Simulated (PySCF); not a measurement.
Gas-phase reaction: GeHCl + GeHCl3 + N2 = 2 GeCl2 + N2H2

Method: PySCF energies plus ideal-gas RRHO corrections (1 bar). † marks an energy on the PBE0/def2-TZVP geometry and frequencies. MP2 freezes the core. All species are closed-shell singlets. Ge: all electrons, no relativistic terms. GeHCl: computed as isolated molecules; such fragments, hydroxides, amides, oligomers or adducts are transient or little studied in the gas. MP2 isn't extrapolated to the basis-set limit.

PBE0/def2-QZVP† gives ΔH°(298 K) = 153 kJ.

What do MP2/def2-TZVPP†, r2SCAN/def2-TZVP†, ωB97X-V/def2-TZVP† give?

MP2/def2-TZVPP†: 227 kJ; r2SCAN/def2-TZVP†: 168 kJ; ωB97X-V/def2-TZVP†: 192 kJ. For scale, ΔH°(298 K) is 153 kJ at this level, 175 kJ at ωB97M-V/def2-TZVP†, and runs from -110 to 249 kJ over the 20 levels computed.
